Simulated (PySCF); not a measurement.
C2H4F, doublet, geometry from GFN2-xTB. Base run: HF/6-31+G* in PySCF.

Input for PySCF:
```python
from pyscf import gto, scf, solvent

mol = gto.M(
    atom='''
C     1.228281    0.131464    0.148424
C    -0.211391    0.364364    0.287548
F    -0.948811   -0.522678   -0.455364
H     1.586209   -0.658320   -0.478292
H     1.913985    0.758402    0.679129
H    -0.507454    1.373581   -0.050202
H    -0.554782    0.255471    1.331805
''',
    basis='6-31+g*',
    charge=0,
    spin=1,
    verbose=3,
)

mf = scf.UHF(mol)
mf.kernel()
```

Each row names what was changed in the base input (with any setting that the change needs).

| change | ΔE vs base (kcal/mol) | dipole (D) |
|---|---|---|
| base | 0.000 | 2.13 |
| model = IEF-PCM; solvent = 2-propanol; vdw_scale = 1.0 | -5.81 | 2.66 |
| model = IEF-PCM; solvent = chloroform | -2.45 | 2.41 |
| model = IEF-PCM; solvent = n-hexane | -1.26 | 2.27 |
| model = IEF-PCM; solvent = 2-propanol; vdw_scale = 1.1 | -4.25 | 2.57 |
| model = SS(V)PE; solvent = 2-propanol | -3.15 | 2.49 |
| model = IEF-PCM; solvent = 2-propanol; r_probe = 0.5 | -1.39 | 2.34 |
| model = IEF-PCM; solvent = 2-propanol; lebedev_order = 41 | -3.19 | 2.50 |
| model = IEF-PCM; solvent = 2-propanol; lebedev_order = 11 | -3.15 | 2.49 |
| model = C-PCM; solvent = 2-propanol | -3.26 | 2.51 |
| model = ddCOSMO; solvent = 2-propanol | -2.38 | 2.45 |
| model = COSMO; solvent = 2-propanol | -3.16 | 2.50 |

The base is the gas phase, so ΔE is the electrostatic part of solvation at a fixed geometry, without cavity and dispersion terms.

Open shells are given as the SCF converged; they aren't shown to be the lowest states, and a large step between rows can be another state.
